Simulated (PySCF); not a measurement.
Computed with PBE-D3(BJ)/def2-TZVP // PBE0-D3(BJ)/def2-TZVP (PySCF 2.14.0). All species are isolated molecules in the gas phase. 

Reference species (SMILES): `[I][Al][I]` (neutral, multiplicity 2).

```yaml
dipole_moment: 0.89 D
```

Changed species: `[AlH2]` (radical fragment; the reference has radical fragment).

Problem. What does the change do to the dipole moment?

Solution. the dipole moment decreases by 0.50 D, to 0.39 D.
